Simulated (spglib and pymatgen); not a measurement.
# LiCaCoF$_{6}$ in P-31c

Space group P-31c (No. 163); a = b = 5.101 Å, c = 9.815 Å, α = β = 90.00°, γ = 120.00°

```csv
atom,site,symmetry,x,y,z
Li,2c,3.2,0.3333,0.6667,0.2500
Ca,2b,-3..,0.0000,0.0000,0.0000
Co,2d,3.2,0.6667,0.3333,0.2500
F,12i,1,0.3715,0.0257,0.1418
```

The cell is strained by +2 % along [010]; perpendicular directions and fractional coordinates are kept.

Problem. Give the symmetry of the changed crystal and its independent sites.

Solution. Monoclinic, point group 2/m (order 4, from 12), Pearson symbol mS36. Geometry alone; nothing is said of energy. Sites in one of the equivalent settings:

Space group C2/c (No. 15); a = 5.203 Å, b = 8.835 Å, c = 9.815 Å, α = β = γ = 90.00°

| atom | site | symmetry | x | y | z |
|---|---|---|---|---|---|
| Li | 4e | 2 | 0.0000 | 0.6667 | 0.2500 |
| Ca | 4a | -1 | 0.0000 | 0.0000 | 0.0000 |
| Co | 4e | 2 | 0.0000 | 0.3333 | 0.2500 |
| F | 8f | 1 | 0.3014 | 0.3271 | 0.3582 |
| F | 8f | 1 | 0.1414 | 0.4871 | 0.1418 |
| F | 8f | 1 | 0.1600 | 0.1857 | 0.1418 |

Structure: Materials Project mp-555143, relaxed with DFT. Worked out with spglib and pymatgen to 0.01 Å.
